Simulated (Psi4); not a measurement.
Psi4 input (wB97X-D/6-311+G**):

```
memory 1500 MB

molecule {
1 1
Si   -0.00000000   -0.00000000   -0.60350061
F     0.00000000    0.00000000    0.93877873
symmetry c1
no_reorient
no_com
}

set {
  basis 6-311+G**
  reference rks
  scf_type pk
  dft_radial_points 99
  dft_spherical_points 590
  e_convergence 1e-8
  d_convergence 1e-7
  maxiter 150
}

e = energy('wb97x-d')
print_out(f'\nFINAL {e:.10f} DIPOLE {variable("CURRENT DIPOLE")[0]:.6f} {variable("CURRENT DIPOLE")[1]:.6f} {variable("CURRENT DIPOLE")[2]:.6f}\n')
```

Output:

```
   => Loading Basis Set <=

    Name: 6-311+G**
    Role: ORBITAL
    Keyword: BASIS
    atoms 1 entry SI         line   351 file 6-311pgss.gbs
    atoms 2 entry F          line   192 file 6-311pgss.gbs

   => WB97X-D: Empirical Dispersion <=

    Chai and Head-Gordon Dispersion Correction
    Chai, J.-D.; Head-Gordon, M. (2010), J. Chem. Phys., 132: 6615-6620

        s6 =       1.000000

         ---------------------------------------------------------
                                   SCF
               by Justin Turney, Rob Parrish, Andy Simmonett
                          and Daniel G. A. Smith
                              RKS Reference
         ---------------------------------------------------------

  ==> Geometry <==

    Molecular point group: c1
    Full point group: C_inf_v

    Geometry (in Angstrom), charge = 1, multiplicity = 1:

       Center              X                  Y                   Z               Mass
    ------------   -----------------  -----------------  -----------------  -----------------
         SI           0.000000000000     0.000000000000    -0.603500610000    27.976926534650
         F            0.000000000000     0.000000000000     0.938778730000    18.998403162730

  Running in c1 symmetry.

  Rotational constants: A = ************  B =      0.62591  C =      0.62591 [cm^-1]
  Rotational constants: A = ************  B =  18764.33414  C =  18764.33414 [MHz]
  Nuclear repulsion =   43.232329458825532

  Charge       = 1
  Multiplicity = 1
  Electrons    = 22
  Nalpha       = 11
  Nbeta        = 11

  ==> Algorithm <==

  SCF Algorithm Type is PK.
  DIIS enabled.
  MOM disabled.
  Fractional occupation disabled.
  Guess Type is SAD.
  Energy threshold   = 1.00e-08
  Density threshold  = 1.00e-07
  Integral threshold = 1.00e-12

  ==> Primary Basis <==

  Basis Set: 6-311+G**
    Blend: 6-311+G**
    Number of shells: 24
    Number of basis functions: 52
    Number of Cartesian functions: 54
    Spherical Harmonics?: true
    Max angular momentum: 2

  ==> DFT Potential <==

   => LibXC <=

    Version 7.1.2
    S. Lehtola, C. Steigemann, M. J. T. Oliveira, and M. A. L. Marques,  SoftwareX 7, 1–5 (2018) (10.1016/j.softx.2017.11.002)

   => Composite Functional: WB97X-D <=

    wB97X-D Hyb-GGA Exchange-Correlation Functional

    J.-D. Chai and M. Head-Gordon,  Phys. Chem. Chem. Phys. 10, 6615–6620 (2008) (10.1039/B810189B)

    Deriv               =              1
    GGA                 =           TRUE
    Meta                =          FALSE

    Exchange Hybrid     =           TRUE
    MP2 Hybrid          =          FALSE

   => Exchange-Correlation Functionals <=

    1.0000   wB97X-D range-separated functional

   => Exact (HF) Exchange <=

    0.7780            HF,LR [omega = 0.2000]
    0.2220               HF

   => LibXC Density Thresholds  <==

    XC_HYB_GGA_XC_WB97X_D:  1.00E-14

   => Molecular Quadrature <=

    Radial Scheme          =       TREUTLER
    Pruning Scheme         =           NONE
    Nuclear Scheme         =       TREUTLER

    Blocking Scheme        =         OCTREE
    BS radius alpha        =              1
    Pruning alpha          =              1
    Radial Points          =             99
    Spherical Points       =            590
    Total Points           =         114079
    Total Blocks           =            944
    Max Points             =            256
    Max Functions          =             52
    Weights Tolerance      =       1.00E-15

  ==> Integral Setup <==

  Using in-core PK algorithm.
   Calculation information:
      Number of atoms:                   2
      Number of AO shells:              24
      Number of primitives:             44
      Number of atomic orbitals:        54
      Number of basis functions:        52

      Integral cutoff                 1.00e-12
      Number of threads:                 1

  Performing in-core PK
  Using 2850393 doubles for integral storage.
  We computed 42974 shell quartets total.
  Whereas there are 45150 unique shell quartets.

  Computing range-separated integrals for PK
  We computed 42974 wK shell quartets total.
  Whereas there are 45150 wK unique shell quartets.

  ==> DiskJK: Disk-Based J/K Matrices <==

    J tasked:                  Yes
    K tasked:                  Yes
    wK tasked:                 Yes
    Omega:               2.000E-01
    Schwarz Cutoff:          1E-12


  Cached 100.0% of DFT collocation blocks in 0.141 [GiB].

  Minimum eigenvalue in the overlap matrix is 5.0942847298E-03.
  Reciprocal condition number of the overlap matrix is 1.1133436095E-03.
    Using symmetric orthogonalization.

  ==> Pre-Iterations <==

  SCF Guess: Superposition of Atomic Densities via on-the-fly atomic UHF (no occupation information).

   -------------------------
    Irrep   Nso     Nmo
   -------------------------
     A         52      52
   -------------------------
    Total      52      52
   -------------------------

  ==> Iterations <==

                        Total Energy        Delta E     RMS |[F,P]|

   @RKS iter SAD:  -388.75016070455814   -3.88750e+02   0.00000e+00
   @RKS iter   1:  -388.97591112460185   -2.25750e-01   8.08075e-03 ADIIS/DIIS
   @RKS iter   2:  -388.93861506196413    3.72961e-02   1.07048e-02 ADIIS/DIIS
   @RKS iter   3:  -389.02798266541538   -8.93676e-02   9.78082e-04 ADIIS/DIIS
   @RKS iter   4:  -389.02848171642324   -4.99051e-04   9.66297e-05 DIIS
   @RKS iter   5:  -389.02850070402661   -1.89876e-05   1.39051e-05 DIIS
   @RKS iter   6:  -389.02850109751409   -3.93487e-07   4.14752e-06 DIIS
   @RKS iter   7:  -389.02850113006616   -3.25521e-08   9.22443e-07 DIIS
   @RKS iter   8:  -389.02850113153119   -1.46503e-09   1.01927e-07 DIIS
   @RKS iter   9:  -389.02850113157160   -4.04157e-11   2.34944e-08 DIIS
  Energy and wave function converged.

  ==> Post-Iterations <==

   Electrons on quadrature grid:
      Ntotal   =   22.0000000871 ; deviation = 8.708e-08

    Orbital Energies [Eh]
    ---------------------

    Doubly Occupied:

       1A    -66.673850     2A    -25.116105     3A     -5.795872
       4A     -4.140668     5A     -4.140668     6A     -4.136370
       7A     -1.615004     8A     -0.931630     9A     -0.839354
      10A     -0.839354    11A     -0.729729

    Virtual:

      12A     -0.299966    13A     -0.299966    14A     -0.175053
      15A     -0.094094    16A     -0.060476    17A     -0.060476
      18A     -0.038568    19A      0.103015    20A      0.103015
      21A      0.133551    22A      0.144812    23A      0.144812
      24A      0.169537    25A      0.229601    26A      0.265056
      27A      0.336682    28A      0.336683    29A      0.418718
      30A      0.418718    31A      0.745377    32A      0.986281
      33A      0.986281    34A      1.002515    35A      1.128415
      36A      1.128415    37A      1.191709    38A      1.711253
      39A      3.556922    40A      3.556923    41A      3.620599
      42A      3.620599    43A      3.961925    44A      5.155287
      45A      6.086392    46A      6.086392    47A      6.130621
      48A     11.016085    49A     11.016085    50A     11.219997
      51A     66.602086    52A    140.570007

    Final Occupation by Irrep:
              A
    DOCC [    11 ]
    NA   [    11 ]
    NB   [    11 ]

  @RKS Final Energy:  -389.02850113157160

   => Energetics <=

    Nuclear Repulsion Energy =             43.2323294588255322
    One-Electron Energy =                -619.1437975323322007
    Two-Electron Energy =                 209.3586851990510240
    DFT Exchange-Correlation Energy =     -22.4757140782550238
    Empirical Dispersion Energy =          -0.0000041788609654
    VV10 Nonlocal Energy =                  0.0000000000000000
    Total Energy =                       -389.0285011315716019

Computation Completed

Properties will be evaluated at   0.000000,   0.000000,   0.000000 [a0]

Properties computed using the SCF density matrix

 Multipole Moments:

 ------------------------------------------------------------------------------------
     Multipole            Electronic (a.u.)      Nuclear  (a.u.)        Total (a.u.)
 ------------------------------------------------------------------------------------

 L = 1.  Multiply by 2.5417464519 to convert [e a0] to [Debye]
 Dipole X            :         -0.0000000            0.0000000           -0.0000000
 Dipole Y            :          0.0000000            0.0000000            0.0000000
 Dipole Z            :         -1.4013150            0.0000001           -1.4013149
 Magnitude           :                                                    1.4013149

 ------------------------------------------------------------------------------------

FINAL -389.0285011316 DIPOLE -0.000000 0.000000 -1.401315

*** Psi4 exiting successfully. Buy a developer a beer!
```

The dipole moment of an ion depends on the origin.
